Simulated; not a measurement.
Mean-square displacements in Si, cell Si64, brought to this temperature after a much hotter stage [in the run: mean temperature 2126 K (target 2110 K); density 2.46 g/cm³; mean pressure 0.8 GPa against a target of 0; one k-point, which a denser mesh shifts by 0.1 GPa in pressure and 0.10 eV/Å in forces], at 2126 K. Computed with PBE (plane waves, PAW).

| t (ps) | MSD Si (Å²) |
|---|---|
| 0.026 | 0.115 |
| 0.040 | 0.245 |
| 0.058 | 0.444 |
| 0.088 | 0.816 |
| 0.132 | 1.45 |
| 0.196 | 2.53 |
| 0.294 | 4.34 |
| 0.438 | 7.15 |
| 0.654 | 11.4 |
| 0.976 | 17.3 |
| 1.456 | 25.7 |
| 2.172 | 37.4 |
| 3.240 | 53.9 |
| 4.832 | 78.9 |

Which species diffuse, and with what coefficients (D = slope/6 at long times)?

All species diffuse (liquid). D(Si) = 26 × 10⁻⁵ cm²/s (± 5 % between four groups of atoms) (1 Å²/ps = 10⁻⁴ cm²/s; fit over 20 to 60 % of the run; no finite-size correction, which would raise a liquid's D by some tens of per cent).
